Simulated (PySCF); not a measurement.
Gas-phase reaction: 6 Si(OH)4 + c-Si3H6 = 3 H3SiOH + 3 Si2O(OH)6

Energies from PySCF (xtb for GFN2), thermal terms from the rigid-rotor harmonic-oscillator model, ideal gas at 1 bar. † marks an energy on the PBE0/def2-TZVP geometry and frequencies; other levels use their own. 6-31G* has spherical d functions here. All species are closed-shell singlets. B3LYP is the form with VWN-RPA correlation. No R ln 2 is added for the mirror-image form of Si2O(OH)6. c-Si3H6, H3SiOH, Si2O(OH)6: computed as isolated molecules; such fragments, hydroxides, amides, oligomers or adducts are transient or little studied in the gas. The harmonic model lacks anharmonicity and excited electronic states, which grow with temperature; levels with a mode under 35 cm⁻¹ are left out. Internal rotation in Si(OH)4, H3SiOH, Si2O(OH)6 is treated as a harmonic vibration of one conformer, which makes the entropy rough.

ΔH° and ΔS° at 298 K: B3LYP/6-31G* -484 kJ, -175 J/K; B3LYP/def2-TZVP† -455 kJ, -155 J/K; BLYP/def2-TZVP† -428 kJ, -155 J/K; GFN2-xTB -854 kJ, -148 J/K; HF/6-31G* -541 kJ, -134 J/K; HF/def2-TZVP† -530 kJ, -155 J/K.

Task: With the heat capacities included, give log10 K (1 bar) at 500, 800, 1000, 1600, 1800 K from B3LYP/6-31G*, B3LYP/def2-TZVP†, BLYP/def2-TZVP†, GFN2-xTB, HF/6-31G*, HF/def2-TZVP†.

Result: 
```csv
T (K),B3LYP/6-31G*,B3LYP/def2-TZVP†,BLYP/def2-TZVP†,GFN2-xTB,HF/6-31G*,HF/def2-TZVP†
500,41.2,39.3,36.5,81.4,49.5,47.1
800,22.1,21.3,19.6,47.9,28.1,26.2
1000,15.7,15.4,14.0,36.8,21.0,19.3
1600,6.3,6.5,5.6,20.2,10.5,9.0
1800,4.6,4.9,4.1,17.2,8.6,7.1
```
